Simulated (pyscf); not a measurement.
5 gas-phase steps of one pattern: four-centre exchange on the singlet surface, Br–H + Ge–S or Br–H + S–Si or Cl–H + Ge–Se or Cl–H + Se–Si or H–I + S–Si broken and Br–Ge + H–S or Br–Si + H–S or Cl–Ge + H–Se or Cl–Si + H–Se or H–S + I–Si formed. Single points on ωB97X-D3(BJ)/def2-SVP structures (PySCF, gas phase). Electronic energies in kcal/mol, from the separated reactants; ΔE‡ at ωB97M-D3(BJ)/def2-TZVP, beside the barrier at r²SCAN/def2-TZVP on the same structures. Rows were drawn at random from the steps of this pattern with a verified saddle, stable references and no exit in the data more than 5 kcal/mol lower.

```tsv
row	step	ΔE‡(r²SCAN)	ΔE‡
1	Cl–Si(Cl)(Cl)–SeH + HCl → H₂Se + Cl–Si(Cl)(Cl)–Cl	28.4	34.0
2	H₃Si–S–GeH₃ + HBr -> H₃Si–SH + H₃Ge–Br	20.4	23.0
3	H₃Si–S–GeH₃ + HBr → H₃Si–Br + HS–GeH₃	18.5	?
4	H₃Si–S–SiH₃ + HI → H₃Si–I + H₃Si–SH	21.2	23.3
5	Cl–Ge(Cl)(Cl)–SeH + HCl → H₂Se + Cl–Ge(Cl)(Cl)–Cl	25.3	31.9
```

Q: Fit ΔE‡ = a + b·ΔE‡(r²SCAN) to the other rows and predict row 3.

A: Over the 4 complete rows the means are +23.8 (ΔE‡(r²SCAN)) and 28.0 (ΔE‡); least squares gives b = 1.50 and a = -7.7 kcal/mol, with residuals of 1.0 kcal/mol (root mean square; largest 1.6, row 5). For row 3: -7.7 + 1.50 × (+18.5) = 20.1 kcal/mol, an extrapolation. The computed barrier is 20.3 kcal/mol, 0.2 over the line. The line follows the complete rows closely. Each barrier is that of the saddle found. Elements up to Kr have no core potential and no relativistic terms here. Elements past Kr carry the def2 core potentials, without spin-orbit coupling.
